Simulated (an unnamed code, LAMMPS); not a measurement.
# A ladder of settings on liquid 52SiO2-48Li2O (mol %) at 2550 K (69 atoms), part 3 of 3

One fixed geometry of liquid 52SiO2-48Li2O (mol %) at 2550 K (69 atoms) is solved on a ladder of settings. A setting counts as converged where the r.m.s. difference of forces stays under 1 % of the r.m.s. force.

unnamed code; Kohn-Sham DFT, PBE, PAW (set soft_2), plane waves.

The cell: 12 Si, 22 Li and 35 O. The network of bonds at the start is that of the classical potential that made the cell. Only the Γ point is sampled, in a cell whose shortest periodic width is 9 Å.

So far. Step 7 (Spin polarised): Forces differ from the reference by 0.008 meV/Å r.m.s., 2.0e-4 % of their size. The run ended on the unpolarised solution; from a start without moments that doesn't show that none is preferred. Step 8 (Functional r2SCAN (500 eV)): Forces differ from the reference by 179 meV/Å r.m.s., 5.5 % of their size; the pressure by -4.0 GPa and the gap by +0.38 eV. It took 40 s and 10 cycles; the reference's time can't be set against it, since the two runs asked for unlike analyses.

**9. Cutoff 200 eV**

A lower cutoff means fewer plane waves; the question is what that does to the forces. It goes from 420 to 200 eV.

This step: Kohn-Sham DFT, PBE, PAW (set soft_2), plane waves (unnamed code).

input.yaml

```yaml
crystal:
  lattice:
    - [9.0778, 0.0, 0.0]
    - [0.0, 9.0778, 0.0]
    - [0.0, 0.0, 9.0778]
  atoms:
    [... the 69 atom lines of step 3 ...]
kpoints:
  mp_grid: { grid: [1, 1, 1] }
hamiltonian:
  xc: pbe
scf:
  occupations: { method: gaussian, width: 0.05 }
output:
  forces: true
  stress: true
  populations: true
  dos:
    method: { smearing: { sigma: 0.08 } }
    de: 0.1
    projected: { site_lists: { Li: [Li], O: [O], Si: [Si] } }
  eigenvalues: true
basis:
  ecutwfc: "200 eV"
```

The run is started by

```console
$ dft run input.yaml --threads 4 --pin off --max-ram 8192MiB --backend cpu --events-out ev --progress --plain --runs-dir out
```

Numbers of over 12 decimals in the logs are rounded to 6 here.

Log:

```text
Warning: basis.ecutwfc = 200 eV is below the records' recommended 420 eV, and the density's cutoff is lower with it unless basis.ecutrho_ratio is high enough to keep the records' density cutoff: compare with a run at a higher cutoff
[...]
Crystal: 69 atoms, lattice volume = 748.069 Å³
Basis set: ecut = 200 eV, 4801 PW (Γ), exchange–correlation on 90×90×90 points (8 copies of the dense FFT grid, shifted against one another)
Bands: 231, of which v1, the nominal top of the filled ones, is band 162 counted from 1 (161 counted from 0)
Symmetry: 1 space group operations
[...]
k-points: 1
[...]
SCF iter   1: F=—  HF=-31823.243470 eV  |F-HF|=—  |Δ(HF+E_count)|=         —  Δρ=1.34e-1  dr2=5.51e1  ethr=1.77e-3  ⟨swp⟩=6.0  Hψ=1021  notcnv=0  defer=28
[...]
SCF iter  11: F=-31804.999926 eV  HF=-31804.999926 eV  |F-HF|=1.71e-8  |Δ(HF+E_count)|=   1.29e-7  Δρ=2.35e-6  dr2=4.95e-8  ethr=3.09e-11  ⟨swp⟩=16.0  Hψ=1285  notcnv=0
SCF 1 converged in 11 iterations: F = -31804.999926 eV  dr2 = 4.95e-8
[...]
SCF converged after 11 iterations
Free energy (F): -31804.999926 eV
[...]
Internal energy: -31804.999926 eV  (E = F + TS)
E sigma→0 (E₀):  -31804.999926 eV
Fermi energy:    5.592536 eV
[...]
--- Forces (eV/Å), atoms counted from 1 ---
  atom   1  Si    10.04731667     0.71204834    -1.12210812
  atom   2  Si     1.55477074    -0.58487433     0.36914358
  atom   3  Si    -2.47465479     0.13372694    -1.41117261
  atom   4  Si     8.29206869     2.03497084     8.03754738
  atom   5  Si    -0.13707060    -1.05349627    -3.21122267
  atom   6  Si    -2.00053061    -1.56333407     2.33589898
  atom   7  Si     2.90176851    -0.73482221     5.87721695
  atom   8  Si     3.53158129    -0.99770681    10.26936431
  atom   9  Si     3.21174656     2.06747339    -0.96002557
  atom  10  Si     1.91252220     1.26866030    -3.87219958
  atom  11  Si    -2.93608004    -1.83962187     1.35337610
  atom  12  Si     2.93591895    -9.35639680   -12.02599106
  atom  13  Li    -0.07077235     1.63068447    -0.21219901
  atom  14  Li    -0.11582475    -0.56745528     0.61968339
[...]
atom  68  O     -1.68136406    -0.60129335     1.11076218
  atom  69  O     -0.27634576    -0.08480776    -0.42718816
  max |Σ_I F_I| component: 1.76e-3 eV/Å
--- Stress (GPa, compression-positive) ---
       10.124597      -1.544869       2.225492
       -1.544870      13.351782       2.942629
        2.225488       2.942631      13.664161
  P = ⅓ Tr σ = 12.3802 GPa (123.802 kbar)
--- Band table (eV) ---
[...]
--- Löwdin populations: 69 sites ---
  site symbol       q [e]
     0     Si      2.3931
     1     Si      2.2994
     2     Si      2.2405
[...]
68      O      7.1216
  spilling = 0.010587 (of n_electrons = 324.000000)
```

Elapsed: 5.8 s, on 4 threads of Arm Neoverse N1, shared host; peak memory 0.46 GiB.

The program notes that the cutoff lies under the one recommended for these potentials.

Forces differ from the reference by 466 meV/Å r.m.s., 14 % of their size, far over a tolerance of 1 %; the energy by +3418 meV/atom, the pressure by -0.12 GPa and the gap by -0.18 eV. The setting is coarser than the default on purpose.

Runs without a result: support functions high (refused).

**10. The ladder side by side**

Differences are against the plane-wave reference (Kohn-Sham DFT, PBE, PAW (set soft_2), plane waves), whose r.m.s. force component is 3.24 eV/Å. Energies are set beside the reference only for runs with its functional, potentials and electron count. The program adds a Pulay correction for the finite basis to its stress, so pressure follows the cutoff otherwise than in a code without one. Times are for 4 threads of Arm Neoverse N1, shared host. The reference's time includes grids, which some other runs skip.

```csv
run,"Δ force, r.m.s. (meV/Å)",share of r.m.s. force (%),Δ energy (meV/atom),Δ pressure (GPa),Δ gap (eV),cycles,time,host memory (GiB)
reference,-,-,-,-,-,11,14 s,0.86
support functions low,0.796,0.0246,-3.49,-0.0031,1.0e-4,13,2.7 min,2.2
functional HSE06,217,6.70,-,-4.28,1.44,16,2.4 min,1.8
spin polarised §,0.008,2.0e-4,0,0,-1.0e-4,15,18 s,1.2
functional r2SCAN (500 eV),179,5.52,-,-4.04,0.377,10,40 s,2.1
cutoff 200 eV,466,14.4,3418,-0.116,-0.177,11,5.8 s,0.46
```

§ No starting moments were typed, so this run doesn't test for magnetism.

**11. The reference in detail**

With the settings judged, the reference run is read for its physics.

Length of the force by element:

```csv
element,coordination,atoms,mean length of the force (eV/Å),spread,least,most
Li,all,22,1.70,1.01,0.150,4.41
O,all,35,4.67,3.38,1.06,15.6
Si,all,12,7.48,4.56,2.22,16.8
```

Intrinsic-atomic-orbital charges by element:

```csv
element,coordination,atoms,mean charge (e),spread,least,most
Li,all,22,0.777,0.017,0.747,0.812
O,all,35,-1.04,0.0981,-1.19,-0.880
Si,all,12,1.60,0.0568,1.49,1.67
```

Density of states as counts of states in windows of 1 eV (from the Fermi level), total and the larger projections:

```csv
from (eV),to (eV),total,O p,Si p,Li s
-10,-9,6.0,4.4,0.9,0.0
-9,-8,9.8,7.4,1.3,0.1
-8,-7,16.5,12.9,1.7,0.4
-7,-6,22.8,18.8,1.8,0.6
-6,-5,34.5,29.6,2.1,0.8
-5,-4,32.5,29.0,1.2,0.8
-4,-3,31.9,29.4,0.8,0.6
-3,-2,27.8,26.2,0.5,0.3
-2,-1,15.3,14.5,0.2,0.1
-1,0,3.1,2.9,0.0,0.0
0,1,1.8,0.2,0.1,1.0
1,2,2.2,0.2,0.1,1.3
2,3,6.2,0.8,1.0,1.9
3,4,10.9,1.4,1.8,3.4
4,5,12.6,1.5,2.7,2.9
```

Between -26 and -10 eV lie 80 more states.

The stored curve holds about 280 of the 324 electrons; the rest, give or take the few that broadening carries across the Fermi level, lie in deeper levels below its range.

The levels nearest the highest filled one (over half full), pooled over k-points and spins:

```csv
level less the highest filled one (eV),occupation
-0.806,2
-0.712,2
-0.512,2
-0.300,2
-0.181,2
0,2
1.70,0
2.56,0
3.41,0
3.48,0
3.76,0
3.86,0
```

Valence density in the ac plane at fractional y = 0.566, with atoms of Si and Li and O within 0.2 Å of it. It is the smooth field of the valence electrons, not physical close to the nuclei.

Ten steps, logarithmic in the rise over the least value, from '_' (0.0 e/Å³) to '@' (7.1 e/Å³), each cell a mean:
```
..--++####++::..__..--**%%@@##++--====--::..__....
::::--====--::..____::--++**++--::------::..==####
==....::::..::==--____..----------====--::..**@@@@
::......____==##++..____..::::--====++==--::==####
::::....____::++==..______..::----==++==--::..::::
====--::..__......________....::::--==--::......--
####**--..__......................::::::......::==
##%%##==..____......::--==--::..__..::====....::++
**##**--..____....::==**##**==::____==@@%%==..::==
====--::..____....--++%%@@%%**--..__++@@@@++__..::
::::::......::::::--**%%@@%%**--..__..++++..____..
__..::--::::----::--==**##**==::__________________
__..==++----==--::::::--==--::..__..::::..________
____::::::------::............__::--++++--::..____
________..::::::..__..----..__..--**%%%%**--..____
..........::::::....==%%%%==__..==##@@@@##==::....
==--::::::--==--::..==%%@@==__..--**%%%%**==::::--
**++==--==++++++--::::++++::____::==****==::::--++
****++--==++++++--....____________..::::::....--++
++++==--::======::..________________________..::==
--------::------::......::::..______....______..::
..--==++++==--::......--++++==::....::::..________
..--++####++--......--**%%%%##==::--==--::..______
..--**%%%%**--..__..--##@@@@%%++--======--..______
```
Columns run along a (9.1 Å), rows up along c (9.1 Å). Atoms in or near the plane, at fractional coordinates: Si at (0.17, 0.16), Li at (0.94, 0.89), Li at (0.79, 0.61), Li at (0.47, 0.31), O at (0.49, 0.57), O at (0.52, 0.01), O at (0.75, 0.34).

Electrostatic potential energy in the ac plane at fractional y = 0.566, with atoms of Si and Li and O within 0.2 Å of it. With pseudopotentials it is smooth inside the atoms' cores, unlike the true potential.

Ten even steps from '_' (-39 eV) to '@' (10 eV), each cell a mean:
```
%%@@##====%%@@@@@@@@@@##..__::----**%%@@@@@@%%####
##@@@@@@@@@@@@%%%%@@@@@@##++::____--##@@@@%%**--==
**%%@@@@@@%%##++**%%@@@@%%##::____--##@@@@%%++..::
##%%@@@@@@%%**====##%%@@%%##++----**%%@@@@%%**====
%%@@@@@@@@%%##++**%%@@@@@@%%######%%%%@@@@@@%%####
%%%%@@@@@@@@%%%%%%@@@@@@@@%%%%%%%%@@@@@@@@@@@@@@@@
++==##@@@@@@@@@@@@@@@@@@@@@@%%%%@@@@@@%%%%@@@@@@%%
::..++@@@@@@@@@@@@@@@@@@@@@@@@@@@@%%%%****%%@@@@%%
++==##@@@@@@@@@@@@@@@@**==**@@@@@@%%++::::++%%@@%%
%%%%%%@@@@@@@@@@@@@@##..__..##@@@@%%++::::++%%@@@@
@@%%%%%%%%@@@@@@@@%%##..__..##@@@@%%##++++##%%@@@@
%%##****##@@@@@@@@@@%%**--**@@@@@@@@%%%%%%%%@@@@@@
%%##++++##%%@@@@@@@@@@@@@@@@@@@@@@@@@@@@@@@@@@@@%%
%%%%##**%%@@@@@@@@@@@@@@@@@@@@@@@@@@%%%%@@@@@@@@%%
@@%%%%%%@@@@@@@@@@@@%%##**%%@@@@@@**::::**%%%%%%@@
@@@@@@@@@@@@@@@@@@@@**----**%%@@%%--____--%%%%%%@@
@@@@@@@@@@@@@@@@@@%%**::::++%%@@@@++....++%%%%%%@@
**##%%######%%@@@@@@##++++##%%@@@@@@####%%%%%%%%%%
++++**--..--**%%@@@@%%%%%%%%@@@@@@@@@@@@@@@@@@@@%%
####==______==%%@@@@@@@@@@@@@@@@@@@@@@@@@@@@@@@@@@
@@%%==______==%%@@@@@@@@@@@@@@@@@@@@@@@@@@@@@@@@@@
@@%%**--..--##%%@@@@@@@@%%##@@@@@@@@@@@@@@@@@@@@@@
@@@@##====##%%@@@@@@@@##::..++@@@@@@@@@@@@@@@@@@@@
@@@@**..::##@@@@@@@@@@++____::##%%%%@@@@@@@@@@@@@@
```
Columns run along a (9.1 Å; values clipped at the 3rd and 97th percentile), rows up along c (9.1 Å). Atoms in or near the plane, at fractional coordinates: Si at (0.17, 0.16), Li at (0.94, 0.89), Li at (0.79, 0.61), Li at (0.47, 0.31), O at (0.49, 0.57), O at (0.52, 0.01), O at (0.75, 0.34).

Mean intrinsic-atomic-orbital charges: Li +0.78, O -1.04, Si +1.60 e. The largest share in the top eV of filled states is O p (97 % of the projected weight), and in the lowest eV of empty states Li s (67 % of the projected weight).

**12. Structure statistics**

Bonds and neighbours are counted at the geometry of the runs.

Density 2.33 g/cm³, 10.84 Å³ an atom.

Pair distribution functions g(r), in bins of 0.2 Å:

```csv
r (Å),total,O-O,O-Li,O-Si,Li-Li,Li-Si,Si-Si
1.30,0.07,0.00,0.00,0.38,0.00,0.00,0.00
1.50,1.20,0.00,0.00,6.80,0.00,0.00,0.00
1.70,1.17,0.00,0.37,5.44,0.85,0.00,0.00
1.90,0.86,0.00,2.25,0.57,0.33,0.00,0.00
2.10,0.72,0.00,1.96,0.00,0.57,0.24,0.00
2.30,0.71,0.35,1.40,0.00,0.91,0.64,0.00
2.50,1.47,2.65,1.58,0.00,1.58,1.08,0.00
2.70,0.97,2.21,0.73,0.09,0.84,0.47,0.54
2.90,0.96,1.16,0.64,0.33,1.32,2.16,0.97
3.10,1.08,1.00,0.65,0.59,1.29,2.46,3.36
3.30,0.92,1.06,0.56,0.83,1.03,1.76,0.76
3.50,0.98,1.04,0.90,1.04,0.89,1.29,0.00
3.70,1.03,0.90,1.23,1.19,1.08,0.66,0.29
3.90,0.95,0.44,1.04,1.54,1.07,0.89,0.54
4.10,1.10,0.78,1.03,1.56,0.97,1.34,1.46
4.30,0.96,0.78,1.24,1.30,0.46,0.43,1.12
```

Local excerpt of 14 atoms (numbers count through the whole input) about Si12, which bears the longest force; x, y, z are measured from there.

```csv
atom,x,y,z,distance (Å),intrinsic-atomic-orbital charge (e),Fx,Fy,Fz (eV/Å)
Si12,0.00,0.00,0.00,0.00,1.63,3.35,-9.77,-13.28
O55,0.17,0.60,1.22,1.37,-0.92,1.43,8.10,13.21
O54,0.13,-1.59,0.44,1.66,-1.05,-1.44,-0.31,-0.25
O40,-0.92,1.06,-0.93,1.68,-0.95,-2.31,-0.81,-2.09
O56,1.48,0.16,-1.00,1.79,-0.96,-0.90,-0.73,0.62
Si3,0.43,1.43,2.59,2.99,1.67,-2.93,0.49,-1.81
Li19,-2.22,0.21,-2.08,3.05,0.80,0.11,-1.57,-0.26
Li20,-0.46,0.76,-2.93,3.07,0.80,1.71,0.78,-1.33
Li30,1.09,2.87,0.11,3.07,0.81,1.00,-0.90,-0.88
O41,-2.39,1.68,1.04,3.10,-0.93,0.88,1.20,-4.24
Si11,1.96,-1.07,-2.21,3.14,1.54,-3.54,-1.57,2.12
Si7,-2.44,1.86,-0.71,3.15,1.59,4.04,-1.41,6.96
Li17,-0.94,-2.40,1.94,3.22,0.78,0.07,0.54,-1.04
O66,0.84,-2.26,-2.19,3.26,-1.09,0.14,-0.39,1.23
```

**13. What came out**

- free energy per atom: -464.3597 eV/atom
- pressure: 12.5 GPa
- r.m.s. force component: 3.236 eV/Å
- gap (highest filled to lowest empty level): 1.698 eV
- wall time of the 6 DFT runs: 6.4 min

No finished run tests a higher cutoff or a denser k-mesh on its own, so convergence there is open. Of the numerical variants, support functions low (0.025 %) stays within 1 % of the reference; cutoff 200 eV (14 %) lies over 1 %. Among the changes of functional, dispersion, potentials or spin set against this reference that can be judged, functional HSE06 moves the forces most, by 217 meV/Å r.m.s. (6.7 %). Left aside here: spin polarised (0.008 meV/Å). At 69 atoms the run with support functions low takes roughly 12 times the time of plane waves (whose run also made extra analyses, so the like-for-like ratio is larger), in 13 SCF cycles against 11. Differences between support functions and plane waves include what basis error the plane-wave run still has. The gap changes by +1.44 eV with HSE06.

Filled and empty levels are parted by 1.70 eV (at Γ alone); a semilocal functional tends to put such gaps too low. In a disordered cell it changes from sample to sample and from frame to frame.

Caveats: The force components of 3.2 eV/Å r.m.s. come partly from thermal motion and partly from the difference between the classical potential and DFT. The stress is far from hydrostatic: its diagonal is 10.0, 13.6, 13.9 GPa, compression counted positive. The pressure of 12 GPa is that of one thermal frame, in which the classical model's bond lengths enter as well as the volume, without the kinetic term.

[Logs are printed without paths, hosts, clocks, repeated set-up lines and the standing remarks that a program may print on its own settings, such as how far it seeks lower states.]

[Hosts, paths, dates, database ids (printed as entryN), source tags and the programs' standing remarks are cut or masked in the printed files.]
